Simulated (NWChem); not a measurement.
A series in which one site is exchanged, each optimised at PBE0/def2-SVP with NWChem, gas phase unless a solvent is named. This build's default masses of Se (78.918 u) and Br (79.917 u) are each other's, which moves their modes by up to 0.6 %.

A: ClC1(Cl)CC1 (C₃H₄Cl₂; site = Cl)
B: ClC1CC1 (C3H5Cl; site = H)
C: ClC1(Br)CC1 (C3H4BrCl; site = Br)
D: ClC1(F)CC1 (C3H4ClF; site = F)

Values for A:

```
Quantity                                                         Result
---------------------------------------------------------------  ------
orbital gap (eV), PBE0/def2-SVP                                    8.54
highest harmonic frequency (cm⁻¹), PBE0/def2-SVP                   3270
vertical ionisation energy, ΔSCF, PBE0/def2-SVP (eV)               9.95
SMD solvation free energy in n-hexane, PBE0/def2-SVP (kcal/mol)    -4.7
```

Question: How do these values change for the other members?

Answer: 
| change from A | B | C | D |
|---|---|---|---|
| orbital gap (eV), PBE0/def2-SVP | +0.40 | -1.13 | +0.34 |
| highest harmonic frequency (cm⁻¹), PBE0/def2-SVP | -8 | -2 | +3 |
| vertical ionisation energy, ΔSCF, PBE0/def2-SVP (eV) | +0.13 | -0.18 | +0.31 |
| SMD solvation free energy in n-hexane, PBE0/def2-SVP (kcal/mol) | +0.4 | -0.7 | +0.9 |
